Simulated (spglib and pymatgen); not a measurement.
```cif
data_In28Pd12
_chemical_formula_sum 'In28 Pd12'
_space_group_name_H-M_alt 'Im-3m'
_space_group_IT_number 229
_space_group_name_Hall '-I 4 2 3'
_cell_length_a 9.51680
_cell_length_b 9.51680
_cell_length_c 9.51680
_cell_angle_alpha 90.000
_cell_angle_beta 90.000
_cell_angle_gamma 90.000
loop_
_atom_site_label
_atom_site_type_symbol
_atom_site_symmetry_multiplicity
_atom_site_Wyckoff_symbol
_atom_site_fract_x
_atom_site_fract_y
_atom_site_fract_z
_atom_site_occupancy
In1 In 12 d 0.00000 0.25000 0.50000 1
In2 In 16 f 0.16175 0.16175 0.16175 1
Pd1 Pd 12 e 0.00000 0.00000 0.34837 1
```

Question: Compute the powder pattern for Cu Kα1 radiation (λ = 1.54056 Å).

Answer: Simulated powder pattern, Cu Kα1, λ = 1.54056 Å (kinematic, ideal powder, no thermal factors, no anomalous dispersion; the 30 strongest lines at most, above 1 %, up to 2θ = 90°):

```json
[
 {"2θ (°)": "18.63", "d (Å)": "4.758", "I/Imax (%)": "4.1", "hkl": "(200)"},
 {"2θ (°)": "22.87", "d (Å)": "3.885", "I/Imax (%)": "13", "hkl": "(211)"},
 {"2θ (°)": "29.66", "d (Å)": "3.009", "I/Imax (%)": "26", "hkl": "(310)"},
 {"2θ (°)": "32.57", "d (Å)": "2.747", "I/Imax (%)": "38", "hkl": "(222)"},
 {"2θ (°)": "35.26", "d (Å)": "2.543", "I/Imax (%)": "40", "hkl": "(321)"},
 {"2θ (°)": "37.78", "d (Å)": "2.379", "I/Imax (%)": "3.1", "hkl": "(400)"},
 {"2θ (°)": "40.17", "d (Å)": "2.243", "I/Imax (%)": "100", "hkl": "(330)+(411)"},
 {"2θ (°)": "42.44", "d (Å)": "2.128", "I/Imax (%)": "12", "hkl": "(420)"},
 {"2θ (°)": "44.62", "d (Å)": "2.029", "I/Imax (%)": "1.3", "hkl": "(332)"},
 {"2θ (°)": "46.72", "d (Å)": "1.943", "I/Imax (%)": "18", "hkl": "(422)"},
 {"2θ (°)": "54.50", "d (Å)": "1.682", "I/Imax (%)": "11", "hkl": "(440)"},
 {"2θ (°)": "56.32", "d (Å)": "1.632", "I/Imax (%)": "7.5", "hkl": "(433)+(530)"},
 {"2θ (°)": "58.11", "d (Å)": "1.586", "I/Imax (%)": "19", "hkl": "(600)+(442)"},
 {"2θ (°)": "59.86", "d (Å)": "1.544", "I/Imax (%)": "13", "hkl": "(532)+(611)"},
 {"2θ (°)": "61.58", "d (Å)": "1.505", "I/Imax (%)": "1.8", "hkl": "(620)"},
 {"2θ (°)": "63.28", "d (Å)": "1.468", "I/Imax (%)": "13", "hkl": "(541)"},
 {"2θ (°)": "64.94", "d (Å)": "1.435", "I/Imax (%)": "3.4", "hkl": "(622)"},
 {"2θ (°)": "72.99", "d (Å)": "1.295", "I/Imax (%)": "34", "hkl": "(633)+(721)"},
 {"2θ (°)": "76.11", "d (Å)": "1.250", "I/Imax (%)": "3.8", "hkl": "(730)"},
 {"2θ (°)": "79.18", "d (Å)": "1.209", "I/Imax (%)": "6.8", "hkl": "(651)+(732)"},
 {"2θ (°)": "80.71", "d (Å)": "1.190", "I/Imax (%)": "1.7", "hkl": "(800)"},
 {"2θ (°)": "82.23", "d (Å)": "1.171", "I/Imax (%)": "17", "hkl": "(741)+(811)"},
 {"2θ (°)": "83.74", "d (Å)": "1.154", "I/Imax (%)": "3.4", "hkl": "(820)+(644)"},
 {"2θ (°)": "85.25", "d (Å)": "1.137", "I/Imax (%)": "1.1", "hkl": "(653)"},
 {"2θ (°)": "86.75", "d (Å)": "1.122", "I/Imax (%)": "6.2", "hkl": "(660)+(822)"},
 {"2θ (°)": "89.76", "d (Å)": "1.092", "I/Imax (%)": "4.1", "hkl": "(662)"}
]
```

Structure: Materials Project mp-568655, relaxed with DFT. (spglib and pymatgen; tolerance 0.01 Å.)
